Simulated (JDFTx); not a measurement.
```yaml
surface: HfOs(100), Hf outermost, slab composition Hf3Os2
bulk: HfOs, Pm-3m, lattice of mp-11452 (not re-optimised)
slab: 5 atoms in 5 planes, 1x1, 6.5 Å between the outermost planes
in-plane cell: 3.243 × 3.243 Å, 10.52 Å²
cell_height: 22.5 Å
sampling: 6×6×1 k mesh, Fermi smearing 0.01 Ha, no spin polarisation
```

Whether this polymorph is the ambient one wasn't checked. Neither spin polarisation nor a larger cell was tried.

All numbers are PBE, GBRV ultrasoft potentials, plane waves to 20/100 Ha results from a modified build of JDFTx, not measurements. Vacuum. The outer atoms relax from bulk positions, keeping the cell's symmetry; the lattice is not PBE's own optimum in this code, and that strain can shift the moves by a few hundredths of an ångström. Input:

```
lattice \
  6.1292699934 0.0000000000 0.0000000000 \
  0.0000000000 6.1292699934 0.0000000000 \
  0.0000000000 0.0000000000 42.5188378041
coords-type Lattice
ion Hf 0.0000000000 0.0000000000 -0.1441542220 1
ion Hf 0.0000000000 0.0000000000 0.0000000000 0
ion Hf 0.0000000000 0.0000000000 0.1441542220 1
ion Os 0.5000000000 0.5000000000 -0.0720771110 0
ion Os 0.5000000000 0.5000000000 0.0720771110 0
ion-species pseudo/hf_pbe_v1.upf
ion-species pseudo/os_pbe_v1.2.upf
elec-cutoff 20 100
elec-ex-corr gga-PBE
coulomb-interaction Slab 001
coulomb-truncation-embed 0 0 0
kpoint-folding 6 6 1
elec-smearing Fermi 0.01
lcao-params 10
elec-n-bands 46
electronic-scf nIterations 100 energyDiffThreshold 1e-07
ionic-minimize nIterations 10 energyDiffThreshold 1e-5 knormThreshold 4e-4
dump-name vac.$VAR
dump End State Ecomponents EigStats BandEigs Forces ElecDensity IonicPositions Fillings Kpoints Dtot
```

Q: How far do the free atoms of the upper face move along the normal, and how much energy is released?

A: Hf (atom 3) -0.07 Å (positive: outward). The free energy falls by 0.044 eV per cell, 34 mJ/m².
